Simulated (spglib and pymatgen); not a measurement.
Space group P2₁/c (No. 14); a = 5.616 Å, b = 6.271 Å, c = 10.851 Å, α = γ = 90.00°, β = 109.50°

```tsv
atom	site	symmetry	x	y	z
Li	4e	1	0.1555	0.4909	0.1148
Li	4e	1	0.7788	0.2436	0.1342
Li	4e	1	0.1979	0.2898	0.3505
Tb	4e	1	0.2756	0.0122	0.1334
O	4e	1	0.0231	0.7527	0.0051
O	4e	1	0.4546	0.3184	0.2139
O	4e	1	0.0292	0.0190	0.2585
O	2b	-1	0.5000	0.5000	0.5000
```

Task: List all atoms of the conventional cell.

Result: 30 atoms, in fractional coordinates:

| atom | x | y | z |
|---|---|---|---|
| Li | 0.1555 | 0.0091 | 0.6148 |
| Li | 0.1555 | 0.4909 | 0.1148 |
| Li | 0.8445 | 0.5091 | 0.8852 |
| Li | 0.8445 | 0.9909 | 0.3852 |
| Li | 0.2212 | 0.7436 | 0.3658 |
| Li | 0.2212 | 0.7564 | 0.8658 |
| Li | 0.7788 | 0.2436 | 0.1342 |
| Li | 0.7788 | 0.2564 | 0.6342 |
| Li | 0.1979 | 0.2102 | 0.8505 |
| Li | 0.1979 | 0.2898 | 0.3505 |
| Li | 0.8021 | 0.7102 | 0.6495 |
| Li | 0.8021 | 0.7898 | 0.1495 |
| Tb | 0.2756 | 0.0122 | 0.1334 |
| Tb | 0.2756 | 0.4878 | 0.6334 |
| Tb | 0.7244 | 0.5122 | 0.3666 |
| Tb | 0.7244 | 0.9878 | 0.8666 |
| O | 0.0231 | 0.7473 | 0.5051 |
| O | 0.0231 | 0.7527 | 0.0051 |
| O | 0.9769 | 0.2473 | 0.9949 |
| O | 0.9769 | 0.2527 | 0.4949 |
| O | 0.4546 | 0.1816 | 0.7139 |
| O | 0.4546 | 0.3184 | 0.2139 |
| O | 0.5454 | 0.6816 | 0.7861 |
| O | 0.5454 | 0.8184 | 0.2861 |
| O | 0.0292 | 0.0190 | 0.2585 |
| O | 0.0292 | 0.4810 | 0.7585 |
| O | 0.9708 | 0.5190 | 0.2415 |
| O | 0.9708 | 0.9810 | 0.7415 |
| O | 0.5000 | 0.0000 | 0.0000 |
| O | 0.5000 | 0.5000 | 0.5000 |

Coordinates from mp-562387 of the Materials Project (computed, not measured). Worked out with spglib and pymatgen to 0.01 Å.
